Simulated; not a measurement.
# SnGe2 (model cell, started as cuprite): following an unstable mode, part 3 of 3

Wanted: the energy along a soft mode of SnGe2 (model cell, started as cuprite) and the structure at the end.

DFT PBEsol, scalar-relativistic, plane waves, PAW.

So far. Step 4 (The mode frozen in, largest atomic shift 0.6 Å): The run ends at a pressure of -2.94 GPa, with forces up to 1.5 eV/Å. Step 5 (Energy along the mode, all amplitudes (two of the runs …): The lowest of the steps tried is the last one, at 0.6 Å, 320 meV/atom below the parent; the bottom of the well need not coincide with a step.

The structure was built from a prototype and need not be the compound's stable phase.

**6. Relaxing from the distorted cell (continued)**

Valence density in the ac plane of the conventional cell at fractional y = 0.000, with atoms of Sn and Ge within 0.2 Å of it. It is the smooth field of the valence electrons, not physical close to the nuclei.

Ten steps, logarithmic in the rise over the least value, from '_' (0 e/Å³) to '@' (27 e/Å³), each cell a mean:
```
....____________________________________..
**++::..____________________________..==**
##++--..________..--++==::..______..::==##
::..............::**@@%%--..............::
....................::::..................
**--::....______________________......::++
@@**::..____________________________..==%%
::::..________________________________..::
==--..______________________________..::--
%%**--..__________________________..::++##
==--........____________________......::==
______..........__________..........______
______..........____________........______
++==::....________________________....--++
##**--..____________________________::==##
--::..________________________________..::
--::..______________________________..::--
@@**::..__________________________....==%%
==::........__________________........::--
____..............::----................__
--::......__....::**@@%%==....____......::
%%**--..________..::----..__________::++##
++==::______________________________..--++
__________________________________________
```
Columns run along a (7.6 Å), rows up along c (19.9 Å), edges of the conventional cell, whose origin can differ from the input's. Atoms in or near the plane, at fractional coordinates: Sn at (0.00, 0.09), Sn at (0.00, 0.60), Sn at (0.00, 0.91), Sn at (0.00, 0.40), Ge at (0.51, 0.14), Ge at (0.49, 0.86), Ge at (0.00, 0.73), Ge at (0.00, 0.27).

Electrostatic potential energy in the ac plane of the conventional cell at fractional y = 0.000, with atoms of Sn and Ge within 0.2 Å of it. With pseudopotentials it is smooth inside the atoms' cores, unlike the true potential.

Values in eV, 13 rows by 16 columns, each cell a mean:
```
  3   1   7  10  11  11  11  11  10  11  11  11  11   8   2   2
  3  -3   2   8  10   8  -4 -16 -17 -10   5   9   9   6  -4   2
  2   5   6   3   4   7   5  -1  -3   3   7   5   3   5   6   3
-22 -14   4  10  11  11  11  11  11  11  11  11  10   7  -7 -21
  0   0   6  10  11  11  11  11  11  11  11  11  11   8   1   0
  3  -3   2   8   9  10  10  11  11  11  10   9   8   5  -4   3
  7   8   8   6   5   6   9  11  11  10   8   5   5   8   8   8
  4  -4   1   8   9  10  11  11  11  11  10  10   9   5  -5   3
 -2   0   7  10  11  12  11  11  11  11  12  11  11   9   3  -2
-23 -15   4   9  10  11  11  11  11  11  11  10  10   7  -8 -22
  4   6   6   4   4   7   3  -5  -6  -1   6   5   3   5   7   5
  4  -4   1   9  10   8  -2 -13 -14  -7   6  10   9   5  -5   3
  2   2   8  10  11  11  11  11  11  11  11  11  11   9   4   2
```
Columns run along a (7.6 Å; values clipped at the 3rd and 97th percentile), rows up along c (19.9 Å), edges of the conventional cell, whose origin can differ from the input's. Atoms in or near the plane, at fractional coordinates: Sn at (0.00, 0.09), Sn at (0.00, 0.60), Sn at (0.00, 0.91), Sn at (0.00, 0.40), Ge at (0.51, 0.14), Ge at (0.49, 0.86), Ge at (0.00, 0.73), Ge at (0.00, 0.27).

ELF in the ac plane of the conventional cell at fractional y = 0.000, with atoms of Sn and Ge within 0.2 Å of it. It is the smooth field of the valence electrons, not physical close to the nuclei.

Ten even steps from '_' (0.02) to '@' (0.59), each cell a mean:
```
######++::______________________..==**####
::==**##++..__..--++**++==::..__--****++::
__::++++++----++**++==++****==--==**++--..
--==++######%%@@**--....++%%@@%%####**====
--==**##****##@@%%******##%%%%##**####++--
--++##@@%%**++--::::::::::--==++##@@%%**--
..--**%%**--..______________..::++%%##++..
%%%%%%**--______________________..==##%%%%
==++**++--..____________________::++****++
__..++****--::..__________....::++**++--__
--==++**####**==::..__..::--++**####**++==
::::--++%%@@@@@@**::__..==%%@@@@%%**==::::
----==++%%@@@@%%++::__..--##@@@@%%**==----
::--++**##**++--::..____..--==++####**==--
__::++**++--..______________..::==**++--__
******++--______________________..==******
##%%%%**--..____________________::++##%%##
__::**%%##==::..__________....--++%%##==__
==++##@@%%**++++==--------==++**##%%%%**==
--==**######%%@@%%**++++##@@@@##**##**==--
--==++######%%%%**::__..++##%%######**====
__..++++++::::++****++****++--::==**++--__
--++**##++..__..::======--..____--####**==
******==..______________________..--++****
```
Columns run along a (7.6 Å), rows up along c (19.9 Å), edges of the conventional cell, whose origin can differ from the input's. Atoms in or near the plane, at fractional coordinates: Sn at (0.00, 0.09), Sn at (0.00, 0.60), Sn at (0.00, 0.91), Sn at (0.00, 0.40), Ge at (0.51, 0.14), Ge at (0.49, 0.86), Ge at (0.00, 0.73), Ge at (0.00, 0.27).

The distorted start has space group R-3m; the relaxation ends in R-3m.

**7. Summary of results**

```yaml
unstable_mode_of_the_parent: q = (-0.5, -0.5, -0.5), 125i cm⁻¹
depth_at_the_lowest_point_sampled: 320 meV/atom
largest_atomic_shift_at_that_point: 0.6 Å
space_group_reached_within_0p01_a: R-3m
energy_gained_over_the_parent_first_relaxation_on_the_mesh_of_the_frozen_mode: 880 meV/atom
volume_per_atom_phase_reached: 27.6 Å³
```

What this shows: Along this mode the structure falls into R-3m, 880 meV/atom below the parent. At the parent's cell the well is 319.9 meV/atom deep on the steps tried, with its lowest point at a shift of 0.6 Å. That is the last step tried, so the steps alone don't bracket the bottom of the well. Relaxing atoms and cell changes the gain by +560.27 meV/atom against the lowest step (energies at zero smearing). Most of the total comes from this relaxation. The modes of the phase reached were not computed on this path. Of the 4 patterns followed to their end from this parent, this one ends 66.9 meV/atom above the lowest, Ibam. Each path keeps the symmetry of its pattern, so a lower phase may lie along a pattern not tried. With no gap, or one that is small against the smearing, the frequencies hang on the k mesh and the smearing, most of all near Kohn anomalies. The volume moved by more than a tenth on the k mesh of the start, so the energy gain is rough. Spin-orbit coupling is left out, which can matter for the heavy elements here. The starting cell was built on a prototype and not taken from a measurement, so the phase need not exist.

Measured cost of this study's runs, whether or not they are used above (PBEsol, SnGe2, cutoff 420 eV), all on 8 threads of Arm Neoverse N1, shared host:

| run | atoms | k-mesh | q-mesh | runs | wall time |
| --- | --- | --- | --- | --- | --- |
| SCF | 6 | 4×4×4 | – | 1 | 2.5 s |
| cell relaxation | 6 | 6×6×6 | – | 3 | 8.6 to 24 s each |
| DFPT phonons | 6 | 6×6×6 | – | 1 | 62 s |
| DFPT phonons | 6 | 6×6×6 | 2×2×2 | 1 | 4.9 min |
| SCF | 12 | 6×6×6 | – | 24 | 8.8 to 30 s each |
| cell relaxation | 12 | 6×6×6 | – | 3 | 5.5 to 12 min each |
| SCF | 12 | 6×6×4 | – | 24 | 16 to 38 s each |
| cell relaxation | 12 | 6×6×4 | – | 1 | 5.5 min |

[Logs are printed without paths, hosts, clocks, repeated set-up lines and the standing remarks that a program may print on its own settings, such as how far it seeks lower states.]

[Hosts, paths, dates, database ids (printed as entryN), source tags and the programs' standing remarks are cut or masked in the printed files.]
